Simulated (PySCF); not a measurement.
Calculation: PBE0-D3(BJ)/def2-TZVPD (PySCF). Isolated molecules, 0 K electronic values unless said otherwise. One relaxed conformer stands for a flexible species; it need not be the lowest. 

Reference species (SMILES): `[F][Al-][F]` (lower singlet) (charge -1, multiplicity 1).

```json
{
  "HOMO": "-0.26 eV"
}
```

Changed species: `O=[CH][Al-][F]` (lower singlet; O–C–Al–F torsion 115°) (X = formyl, multiplicity 1; the reference has X = fluoro, multiplicity 1).

### Question
Give the shifts of the HOMO.

### Answer
the HOMO increases by 0.19 eV, to -0.07 eV.
